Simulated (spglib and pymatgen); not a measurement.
## K$_{2}$Mg$_{5}$Sn$_{3}$: a form to analyse

```
K2Mg5Sn3
1.0
   -2.48271     2.48271    11.65652
    2.48271    -2.48271    11.65652
    2.48271     2.48271   -11.65652
K Mg Sn
2 5 3
Direct
  0.80123   0.80123   0.00000
  0.19877   0.19877   0.00000
  0.41989   0.91989   0.50000
  0.58011   0.08011   0.50000
  0.91989   0.41989   0.50000
  0.08011   0.58011   0.50000
  0.50000   0.50000   0.00000
  0.00000   0.00000   0.00000
  0.35899   0.35899   0.00000
  0.64101   0.64101   0.00000
```

**Question.** Give the reciprocal lattice vectors (with 2π) and the volume of the Brillouin zone.

**Answer.** rows in 1/Å:
```
0.0000  1.2654  0.2695
1.2654  0.0000  0.2695
1.2654  1.2654  0.0000
```

Zone volume 0.8631 Å⁻³.

**Question.** Reduce the Γ-centred 9×9×9 Monkhorst–Pack mesh by symmetry and time reversal: how many points are left?

**Answer.** 75 of 729.

**Question.** Give a standard band path and its points in this reciprocal basis.

**Answer.** This is not unique; one that fits is the path of Hinuma et al. (seekpath, lattice type tI2): Γ–X, X–P, P–N, N–Γ, Γ–M, M–S, S_0–Γ, X–R, G–M.

```csv
point,k1,k2,k3
Γ,0.0000,0.0000,0.0000
X,0.0000,0.0000,0.5000
P,0.2500,0.2500,0.2500
N,0.0000,0.5000,0.0000
M,0.5000,0.5000,-0.5000
S,0.2613,0.7387,-0.2613
S_0,-0.2613,0.2613,0.2613
R,-0.0227,0.0227,0.5000
G,0.5000,0.5000,-0.0227
```

Coordinates from mp-1087476 of the Materials Project (computed, not measured). Analysis: spglib and pymatgen, 0.01 Å.
